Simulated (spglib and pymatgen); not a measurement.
Simulated powder pattern, Cu Kα1, λ = 1.54056 Å (kinematic, ideal powder, no thermal factors, no anomalous dispersion; the 14 strongest lines at most, above 1 %, up to 2θ = 90°):

```tsv
2θ (°)	I/Imax (%)
20.62	50
22.84	27
25.25	61
27.11	36
34.71	37
35.89	100
38.82	47
45.87	29
46.65	14
51.84	25
55.90	15
60.21	14
62.99	15
67.50	36
```

Task: To which candidate does the pattern belong?
A. Sr4P2O, I4/mmm (No. 139), a = b = 4.8143 Å, c = 15.9954 Å, α = β = γ = 90.00°
B. CrPO4, Cmcm (No. 63), a = 5.1646 Å, b = 7.7811 Å, c = 6.1428 Å, α = β = γ = 90.00°
C. VCrP2, Pmc2₁ (No. 26), a = 3.1409 Å, b = 6.0918 Å, c = 5.4168 Å, α = β = γ = 90.00°
D. VPO4, Cmcm (No. 63), a = 5.2217 Å, b = 7.7909 Å, c = 6.3395 Å, α = β = γ = 90.00°

Result: B, CrPO4, Cmcm (No. 63), a = 5.1646 Å, b = 7.7811 Å, c = 6.1428 Å, α = β = γ = 90.00°

Other candidates: VPO4, DFT-relaxed, Materials Project mp-18835; Sr4P2O, DFT-relaxed, Materials Project mp-8298; VCrP2, DFT-relaxed, Materials Project mp-1216354.

Coordinates from mp-18906 of the Materials Project (computed, not measured). Analysis: spglib and pymatgen, 0.01 Å.
